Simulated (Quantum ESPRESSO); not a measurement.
```cif
data_Hg2K4O4
_chemical_formula_sum 'O4 K4 Hg2'
_space_group_name_H-M_alt 'I4/mmm'
_space_group_IT_number 139
_space_group_name_Hall '-I 4 2'
_cell_length_a 3.90557
_cell_length_b 3.90557
_cell_length_c 14.00186
_cell_angle_alpha 90.000
_cell_angle_beta 90.000
_cell_angle_gamma 90.000
loop_
_atom_site_label
_atom_site_type_symbol
_atom_site_symmetry_multiplicity
_atom_site_Wyckoff_symbol
_atom_site_fract_x
_atom_site_fract_y
_atom_site_fract_z
_atom_site_occupancy
O1 O 4 e 0.00000 0.00000 0.14193 1
K1 K 4 e 0.00000 0.00000 0.33055 1
Hg1 Hg 2 a 0.00000 0.00000 0.00000 1
```
(The calculation used a cell of 5 atoms; values per cell refer to that cell.)

The geometry is that of Materials Project entry mp-5860, symmetrised and not relaxed again.

Question: What does norm-conserving PBEsol (Quantum ESPRESSO, 84 Ry, without SOC) give for the electronic structure near the Fermi level?

Answer: The PBEsol gap is direct, 2.14 eV at Γ. Another valence extremum on the path lies within 0.02 eV, too close to call. Without spin-orbit coupling, band edges of such heavy elements can be off by tenths of an eV.
